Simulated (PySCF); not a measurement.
Gas-phase reaction: 2 C3H6 (cyclic) + 6 N ⇌ 3 CH2NH + 3 HCN

Energies from PySCF, thermal terms from the rigid-rotor harmonic-oscillator model, ideal gas at 1 bar. † marks an energy on the PBE0/def2-TZVP geometry and frequencies; other levels use their own. 6-31G* has spherical d functions here. Open shells (unrestricted): N (multiplicity 4); the rest are closed-shell singlets. B3LYP is the form with VWN-RPA correlation. CH2NH: computed as isolated molecules; such fragments, hydroxides, amides, oligomers or adducts are transient or little studied in the gas. The harmonic model lacks anharmonicity and excited electronic states, which grow with temperature; levels with a mode under 35 cm⁻¹ are left out.

```
level               ΔE electronic, kJ  ΔH°(298 K), kJ  ΔS°(298 K), J/K  ΔG°(1800 K), kJ
------------------  -----------------  --------------  ---------------  ---------------
B3LYP/6-31G*                    -2233           -2219             -108            -1969
HF/6-31G*                        -734            -712             -110             -458
HF/def2-TZVP†                    -856            -841             -109             -589
M06-2X/def2-TZVP†               -2242           -2227             -109            -1975
PBE0/def2-TZVP                  -2212           -2197             -109            -1945
r2SCAN/def2-TZVP†               -2172           -2157             -109            -1905
ωB97M-V/def2-TZVP†              -2302           -2287             -109            -2035
```
ΔH° is lowest at ωB97M-V/def2-TZVP† and highest at HF/6-31G*. No reference value is set beside these.
